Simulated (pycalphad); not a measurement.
CALPHAD calculation (pycalphad, COST 507 light-alloy database (1999)), 1 atm. These are 1990s assessments: newer ones move some temperatures and phases. Not assessed as a whole: an extrapolation from subsystems, which can miss ternary compounds. Amounts are mole fractions of atoms.

Give the equilibrium state of Al-0.28Cu-4.26Zn (at.%) at 307 °C.

FCC_A1, fraction 0.999, with 0.25 Cu, 4.3 Zn at.%; ALCU_THETA, fraction 0.001, with 33.1 Cu, no Zn at.%.

Give the equilibrium state of Al-0.28Cu-4.26Zn (at.%) at 627 °C.

FCC_A1, fraction 0.743, with 0.09 Cu, 3.1 Zn at.%; LIQUID, fraction 0.257, with 0.83 Cu, 7.5 Zn at.%.

Database names, with the compositions (at.%) that they take in these runs: ALCU_THETA: Al 67 Cu 33. FCC_A1 is fcc. An entry "none" or "no" means that the model of the phase leaves that element out.
